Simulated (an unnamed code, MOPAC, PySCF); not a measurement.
Species: AlF (charge 0, singlet). SMILES: [F][Al]
Coordinates optimised at B3LYP-D3(BJ)/def2-TZVP (unnamed code):
```xyz
2

Al     0.0000     0.0000    -0.6838
F      0.0000     0.0000     0.9878
```

Unscaled harmonic wavenumbers (cm⁻¹) in rising order, each level at the stationary point that it reaches from this structure (no distance between atoms moves by over 0.3 Å); the order of modes can differ between levels, and a negative number is imaginary. B3LYP-D3(BJ)/def2-TZVP (PySCF, at the structure above): 773.

PM7 (MOPAC): 908. Zero-point energy 1.3 against 1.1 kcal/mol; where all levels lie over 400 cm⁻¹, the wavenumbers are on average 1.175 times those of B3LYP-D3(BJ)/def2-TZVP.

HF/6-31G* (unnamed code): 864. Zero-point energy 1.2 against 1.1 kcal/mol; where all levels lie over 400 cm⁻¹, the wavenumbers are on average 1.117 times those of B3LYP-D3(BJ)/def2-TZVP.
